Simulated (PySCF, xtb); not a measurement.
C3H3BO3, SMILES OB1OC(C1=O)=C.

GFN2-xTB in xtb at its own geometry gives an orbital gap of 2.32 eV and a dipole moment of 1.26 D.

The structure is a stationary point at PBE0-D3(BJ)/def2-SVP. The structure was generated by enumeration, and PubChem lists no compound with its InChIKey, so it may never have been made. Other conformers were not sampled.

Q: What does PBE/def2-TZVP in PySCF give? (An estimate is asked for; the answer gives what the named calculation found.)

A: gap 2.44 eV (levels -5.81 and -3.36 eV), dipole 1.00 D.
